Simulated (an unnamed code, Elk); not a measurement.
# Bonding as seen by X-rays: CsGeF3

The structure of CsGeF3 used here is made up (a known structure type with other elements) and was relaxed beforehand with PBEsol. The aim is the Fourier transform of its all-electron density, F(hkl), set beside the sum over free spherical atoms that refinements use.

Program: Elk 11.2.3 (patched build). Level of theory: DFT, PBE, all-electron APW+lo, Dirac cores, scalar-relativistic bands, static density, no spin. Results are calculated unless marked as measured.

The structure was built from a prototype and need not be the compound's stable phase.

## Step 1: The starting structure

Symmetry: Cm, No. 8, monoclinic system. The conventional cell has a = 6.470 Å, b = 6.804 Å, c = 4.712 Å, α = 90.00°, β = 95.33°, γ = 90.00°. Nearest to Cs lie 12 F at 3.18 to 3.50 Å. Nearest to Ge lie 3 F at 1.88 Å. F has 2 Ge at 1.88 to 2.81 Å and 4 Cs at 3.18 to 3.50 Å nearest. F has 2 Ge at 1.88 to 2.83 Å and 4 Cs at 3.22 to 3.44 Å nearest. Farther neighbours and most contacts between anions are not listed.

Structure file:

```cif
data_structure
_symmetry_space_group_name_H-M 'P 1'
_symmetry_Int_Tables_number 1
_cell_length_a 4.6946
_cell_length_b 4.6946
_cell_length_c 4.7120
_cell_angle_alpha 86.333
_cell_angle_beta 86.333
_cell_angle_gamma 92.883
_cell_volume 103.27
loop_
_atom_site_label
_atom_site_type_symbol
_atom_site_fract_x
_atom_site_fract_y
_atom_site_fract_z
_atom_site_occupancy
Cs1 Cs 0.87739 0.87739 0.61586 1
Ge2 Ge 0.38675 0.38675 0.11037 1
F3 F 0.37696 0.98441 0.12557 1
F4 F 0.98441 0.37696 0.12557 1
F5 F 0.37568 0.37568 0.51092 1
```

## Step 2: Ground state and structure factors

An all-electron density is needed, since X-rays see the cores too. Task 0 finds the density and task 195 Fourier-transforms it; tshift is off so that phases refer to the origin typed.

Contents of elk.in:

```
tasks
  0
  195

xctype
  20

spinpol
  .false.

rgkmax
  7.0

gmaxvr
  14.0

lmaxo
  7

lmaxapw
  8

swidth
  0.002

tshift
  .false.

hmaxvr
  5.5

maxscl
  120

epspot
  1e-06

sppath
  './'

avec
  6.09926955359 -6.42887705282 0.41414141855
  6.09926955359 6.42887705282 0.41414141855
  0.22390063214 0.00000000000 8.90157920993

atoms
  3
  'Cs.in'
  1
  0.8773902950 0.8773902950 0.6158612253   0.000000 0.000000 0.000000
  'Ge.in'
  1
  0.3867539057 0.3867539057 0.1103697952   0.000000 0.000000 0.000000
  'F.in'
  3
  0.3769631703 0.9844092207 0.1255737179   0.000000 0.000000 0.000000
  0.9844092207 0.3769631703 0.1255737179   0.000000 0.000000 0.000000
  0.3756834083 0.3756834083 0.5109215438   0.000000 0.000000 0.000000

ngridk
  5 5 5
```

Command:

```sh
$ OMP_NUM_THREADS=4 elk
```

Numbers of over 12 decimals in the logs are rounded to 6 here.

What it wrote:

```text
┌─────────────────────────┐
│ Elk code version 11.2.3 │
└─────────────────────────┘

All units are atomic (Hartree, Bohr, etc.)

┌─────────────────────────────────────────────────┐
│ Ground-state run starting from atomic densities │
└─────────────────────────────────────────────────┘

Lattice vectors :
   6.099269554      -6.428877053      0.4141414185
   6.099269554       6.428877053      0.4141414185
  0.2239006321       0.000000000       8.901579210

Reciprocal lattice vectors :
  0.5159580652     -0.4886689585     -0.1297784744E-01
  0.5159580652      0.4886689585     -0.1297784744E-01
 -0.4800937002E-01  0.2623774143E-18  0.7070582070

Unit cell volume      :    696.8954739
Brillouin zone volume :   0.3559360374

Muffin-tin inner radius fraction :   0.1000000000E-01

Nuclei treated as point charges

Species : 1 (Cs)
 parameters loaded from : Cs.in
 name : caesium
 nuclear charge    :   -55.00000000
 electronic charge :    55.00000000
 atomic mass :    242271.8146
 muffin-tin radius :    2.800000000
 number of radial points in muffin-tin :   1393
 inner part over the whole radius :   0.9975634425E-02
 number on inner part of muffin-tin    :    996
 approximate nuclear radius :   0.9115647269E-04
 number of mesh points to nuclear radius :    503
 atomic positions (lattice), magnetic fields (Cartesian) :
  1 :   0.87739029  0.87739029  0.61586123    0.00000000  0.00000000  0.00000000

Species : 2 (Ge)
 parameters loaded from : Ge.in
 name : germanium
 nuclear charge    :   -32.00000000
 electronic charge :    32.00000000
 atomic mass :    132414.6196
 muffin-tin radius :    1.912725206
 number of radial points in muffin-tin :    993
 inner part over the whole radius :   0.9946907484E-02
 number on inner part of muffin-tin    :    698
 approximate nuclear radius :   0.7637961215E-04
 number of mesh points to nuclear radius :    345
 atomic positions (lattice), magnetic fields (Cartesian) :
  1 :   0.38675391  0.38675391  0.11036980    0.00000000  0.00000000  0.00000000

Species : 3 (F)
 parameters loaded from : F.in
 name : fluorine
 nuclear charge    :   -9.000000000
 electronic charge :    9.000000000
 atomic mass :    34631.97045
 muffin-tin radius :    1.593937672
 number of radial points in muffin-tin :    593
 inner part over the whole radius :   0.9906600703E-02
 number on inner part of muffin-tin    :    407
 approximate nuclear radius :   0.5278478738E-04
 number of mesh points to nuclear radius :    177
 atomic positions (lattice), magnetic fields (Cartesian) :
  1 :   0.37696317  0.98440922  0.12557372    0.00000000  0.00000000  0.00000000
  2 :   0.98440922  0.37696317  0.12557372    0.00000000  0.00000000  0.00000000
  3 :   0.37568341  0.37568341  0.51092154    0.00000000  0.00000000  0.00000000

Total number of atoms per unit cell :    5
Total muffin-tin volume :    172.1533778
 ratio of muffin-tin to unit cell volume :   0.2470289796

Spin treatment :
 spin-unpolarised

Number of Bravais lattice symmetries :    4
Number of crystal symmetries         :    2
Crystal has no inversion symmetry
Complex Hermitian eigensolver will be used

k-point grid :      5     5     5
k-point offset :    0.000000000       0.000000000       0.000000000
k-point set is reduced with full crystal symmetry group
Total number of k-points :       75

Muffin-tin radius times maximum |G+k| :    7.000000000
 using average radius
Maximum |G+k| for APW functions       :    3.686329886
Maximum (1/2)|G+k|²                   :    6.794514014
Maximum |G| for potential and density :    14.00000000
Constant for pseudocharge density :   10
 order of it for each species :   17  17  17
 order of it for pair densities of each species (exact exchange by exxq0 0: 18) :   17  10   5
Radial integration step length :    1

G-vector grid sizes :     40    40    40
Number of G-vectors :    32253

Maximum angular momentum used for
 APW functions            :    8
 outer part of muffin-tin :    7
 inner part of muffin-tin :    2

[...]
exchange                    :     -298.79990070377
 correlation                 :     -5.462724
 electron entropic           :    -0.42809523974545E-11
 total energy                :     -10190.619180365

Density of states at Fermi energy :   0.4865527953E-07
 (states/Hartree/unit cell)

Estimated indirect band gap :   0.1682158085
 from k-point 40 to k-point 40
Estimated direct band gap   :   0.1682158085
 at k-point 40

Charges :
 core                        :    60.00000000
 valence                     :    54.00000000
 interstitial                :    6.695898876
 muffin-tins (core leakage)
  species : 1 (Cs)
   atom 1                    :    52.88695500     (  0.1212861098E-04)
  species : 2 (Ge)
[...]
species : 3 (F)
[...]
total in muffin-tins        :    107.3041011
 total calculated charge     :    113.9941923
 total charge                :    114.0000000
 error                       :   0.5807720129E-02

RMS change in Kohn-Sham potential (target) :   0.8086993070     (  0.1000000000E-05)
Absolute change in total energy (target)   :   0.4773449573     (  0.1000000000E-03)

[... loops 3 to 14 left out ...]

┌──────────────────┐
│ Loop number : 15 │
└──────────────────┘

Energies :
 Fermi                       :     0.129116
 sum of occupied eigenvalues :     -6141.5007217496
 electron kinetic            :      10738.682967661
 core electron kinetic       :      10266.689952966
 Coulomb                     :     -20624.158425411
 Coulomb potential           :     -16484.529596967
 nuclear-nuclear             :     -952.15312295566
 electron-nuclear            :     -22873.152392751
 Hartree                     :      3201.1470902956
 Madelung                    :     -12381.893626928
 xc potential                :     -395.65409244366
 exchange                    :     -298.28037455504
 correlation                 :     -5.462921
 electron entropic           :    -0.42731289717184E-11
 total energy                :     -10189.218752978

Density of states at Fermi energy :   0.4865765223E-07
 (states/Hartree/unit cell)

Estimated indirect band gap :   0.1529393127
 from k-point 58 to k-point 56
Estimated direct band gap   :   0.1530012079
 at k-point 56

Charges :
 core                        :    60.00000000
 valence                     :    54.00000000
 interstitial                :    7.111824405
 muffin-tins (core leakage)
  species : 1 (Cs)
[...]
species : 2 (Ge)
[...]
species : 3 (F)
[...]
total in muffin-tins        :    106.8881756
 total calculated charge     :    113.9942994
 total charge                :    114.0000000
 error                       :   0.5700560287E-02

RMS change in Kohn-Sham potential (target) :   0.2213585964E-06 (  0.1000000000E-05)
Absolute change in total energy (target)   :   0.9450761536E-04 (  0.1000000000E-03)

Convergence targets achieved

┌──────────────────┐
│ Loop number : 16 │
└──────────────────┘

Energies :
 Fermi                       :     0.129116
 sum of occupied eigenvalues :     -6141.5007066413
 electron kinetic            :      10738.682982503
 core electron kinetic       :      10266.689960378
 Coulomb                     :     -20624.158425846
 Coulomb potential           :     -16484.529596906
 nuclear-nuclear             :     -952.15312295566
 electron-nuclear            :     -22873.152393023
 Hartree                     :      3201.1470901324
 Madelung                    :     -12381.893627393
 xc potential                :     -395.65409223838
 exchange                    :     -298.28037448172
 correlation                 :     -5.462921
 electron entropic           :    -0.42731272854447E-11
 total energy                :     -10189.218738504

Density of states at Fermi energy :   0.4865764780E-07
 (states/Hartree/unit cell)

Estimated indirect band gap :   0.1529392898
 from k-point 58 to k-point 56
Estimated direct band gap   :   0.1530011846
 at k-point 56

Charges :
 core                        :    60.00000000
 valence                     :    54.00000000
 interstitial                :    7.111824423
 muffin-tins (core leakage)
  species : 1 (Cs)
[...]
species : 2 (Ge)
[...]
species : 3 (F)
   atom 1                    :    8.208490334     ( -0.2691191741E-06)
   atom 2                    :    8.208490334     ( -0.2691191741E-06)
   atom 3                    :    8.208722533     ( -0.2691188628E-06)
 total in muffin-tins        :    106.8881756
 total calculated charge     :    113.9942994
 total charge                :    114.0000000
 error                       :   0.5700560219E-02

┌──────────────────────────────┐
│ Self-consistent loop stopped │
└──────────────────────────────┘

Warning : core states of species 2 leak from the muffin-tin :   0.5184822352E-02

Wrote STATE.OUT
```

The job ended after 2.6 min (4 threads of Arm Neoverse V1, shared host; peak memory 0.25 GiB; 9.9 min of CPU time).

SFACRHO.OUT:

```text

h k l indices transformed by vhmat matrix:
   1.000000000       0.000000000       0.000000000    
   0.000000000       1.000000000       0.000000000    
   0.000000000       0.000000000       1.000000000    

      h      k      l  multipl.   |H|            Re(F)            Im(F)           |F|

      0      0      0      1   0.0000000       114.00000     -0.25275432E-15   114.00000    
      0      0     -1      1  0.70868625      -11.528267       3.4884992       12.044525    
      0      0      1      1  0.70868625      -11.528267      -3.4884992       12.044525    
      0     -1      0      2  0.71075910       10.248354       5.0307107       11.416515    
      1      0      0      2  0.71075910       10.248354      -5.0307107       11.416515    
      1      0      1      2  0.96928885      -71.101461       2.2687068       71.137647    
     -1      0     -1      2  0.96928885      -71.101461      -2.2687068       71.137647    
     -1      1      0      2  0.97733792       70.762171      0.17525961E-13   70.762171    
     -1     -1      0      1   1.0322425      -4.2244011       69.716388       69.844257    
      1      1      0      1   1.0322425      -4.2244011      -69.716388       69.844257    
      0      1     -1      2   1.0369708       1.7706806       69.487966       69.510522    
      0     -1      1      2   1.0369708       1.7706806      -69.487966       69.510522    
      1      1      1      1   1.1966508      -26.442727       23.813346       35.585014    
     -1     -1     -1      1   1.1966508      -26.442727      -23.813346       35.585014    
     -1      1     -1      2   1.2072388      -28.593572       21.835787       35.977687    
      1     -1      1      2   1.2072388      -28.593572      -21.835787       35.977687    
     -1     -1      1      1   1.3052005       16.946616      -32.636618       36.774130    
      1      1     -1      1   1.3052005       16.946616       32.636618       36.774130
```

Elk indexes on the primitive cell of elk.in and gives |H| = 4π sin θ/λ in inverse bohr. Below, one row stands for each form hkl of the conventional cell (m members, Friedel mates merged), F is for one primitive cell and the density is static (no thermal factor). Free-atom factors are Waasmaier and Kirfel's, and R is Σm||F|−|F'||/Σm|F|. Elk warned that it couldn't find a linearisation energy, which lowers the accuracy of some states in this run and its variants.

```
   hkl  m  sin θ/λ (Å⁻¹)  abs F, DFT  neutral atoms   diff.  abs of complex diff.
   001  2          0.107      12.045         12.099  -0.055                 0.090
   110  4          0.107      11.417         11.489  -0.072                 0.086
1 1 -1  4          0.146      71.138         71.215  -0.077                 0.077
   020  2          0.147      70.762         70.847  -0.085                 0.085
   200  2          0.155      69.844         70.063  -0.219                 0.241
   111  4          0.156      69.511         69.740  -0.229                 0.247
2 0 -1  2          0.180      35.585         35.131  +0.454                 0.454
   021  4          0.181      35.978         35.519  +0.459                 0.461
   201  2          0.196      36.774         36.166  +0.608                 0.608
   002  2          0.213      83.101         82.774  +0.328                 0.448
   220  4          0.214      83.083         82.753  +0.331                 0.461
1 1 -2  4          0.232      17.370         17.240  +0.131                 0.316
2 2 -1  4          0.232      19.646         19.475  +0.171                 0.316
   130  4          0.234      18.600         18.449  +0.151                 0.306
   310  4          0.244      16.187         16.029  +0.159                 0.209
   112  4          0.245      15.813         15.662  +0.152                 0.213
   221  4          0.245      15.592         15.445  +0.147                 0.205
2 0 -2  2          0.252      58.906         58.872  +0.034                 0.256
1 3 -1  4          0.254      57.368         57.363  +0.005                 0.235
3 1 -1  4          0.258      56.462         56.525  -0.063                 0.201
   022  4          0.259      56.752         56.806  -0.054                 0.209
   131  4          0.260      56.867         56.919  -0.052                 0.198
```

## Step 3: Summary of results

| Property | Result |
| --- | --- |
| R against neutral atoms, sin θ/λ < 0.3 Å⁻¹ | 0.35 % |
| R against neutral atoms, 0.3 to 0.54 Å⁻¹ | 0.13 % |

**Reading.** Independent neutral atoms miss the calculated amplitudes by R = 0.35 % below 0.3 Å⁻¹ and 0.13 % from there to 0.54 Å⁻¹; by shells, 0.18 % below 0.15 Å⁻¹ (4 forms), 0.38 % 0.15 to 0.3 (22 forms), 0.15 % 0.3 to 0.45 (63 forms), 0.10 % above 0.45 (60 forms). Bonding, aspherical density and the tables' own atoms all enter these figures, and the runs don't part them. The largest change of an amplitude is +0.61 electrons, at 201. R counts amplitudes alone; phases shift too. The basis has no finished test. The k-mesh has no finished test. Part of the difference isn't bonding: the tables are fits to free atoms and ions calculated by other methods than this functional. Thermal motion, anomalous dispersion and extinction are left out.

[Logs are printed without paths, hosts, clocks, repeated set-up lines and the standing remarks that a program may print on its own settings, such as how far it seeks lower states.]

[Hosts, paths, dates, database ids (printed as entryN), source tags and the programs' standing remarks are cut or masked in the printed files.]
